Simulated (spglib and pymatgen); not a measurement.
Space group P6₃/m (No. 176); a = 8.229 Å, b = 8.229 Å, c = 5.650 Å, α = 90.00°, β = 90.00°, γ = 120.00°

```
atom  site  symmetry       x       y       z
----  ----  --------  ------  ------  ------
Ba      6h       m..  0.3617  0.2666  0.2500
Ru      2c      -6..  0.3333  0.6667  0.2500
N       6h       m..  0.1190  0.4344  0.2500
```

In the conventional cell, repeated periodically, the N atom at (0.1190, 0.4344, 0.2500) of the first cell is replaced by Sc; no atom relaxes.

Problem. What space group results, and how do the sites split?

Solution. Monoclinic, point group m (order 2, from 12), Pearson symbol mP14. (No energy is implied.) Sites in one of the equivalent settings:

Space group Pm (No. 6); a = 8.229 Å, b = 5.650 Å, c = 8.229 Å, α = 90.00°, β = 120.00°, γ = 90.00°

| atom | site | symmetry | x | y | z |
|---|---|---|---|---|---|
| Ba | 1b | m | 0.9049 | 0.5000 | 0.6383 |
| Ba | 1a | m | 0.0951 | 0.0000 | 0.3617 |
| Ba | 1a | m | 0.2666 | 0.0000 | 0.9049 |
| Ba | 1b | m | 0.7334 | 0.5000 | 0.0951 |
| Ba | 1b | m | 0.3617 | 0.5000 | 0.2666 |
| Ba | 1a | m | 0.6383 | 0.0000 | 0.7334 |
| Ru | 1a | m | 0.6667 | 0.0000 | 0.3333 |
| Ru | 1b | m | 0.3333 | 0.5000 | 0.6667 |
| N | 1a | m | 0.8810 | 0.0000 | 0.5656 |
| Sc | 1b | m | 0.1190 | 0.5000 | 0.4344 |
| N | 1b | m | 0.3153 | 0.5000 | 0.8810 |
| N | 1a | m | 0.6847 | 0.0000 | 0.1190 |
| N | 1a | m | 0.4344 | 0.0000 | 0.3153 |
| N | 1b | m | 0.5656 | 0.5000 | 0.6847 |

Coordinates from mp-1029537 of the Materials Project (computed, not measured). Analysis: spglib and pymatgen, 0.01 Å.
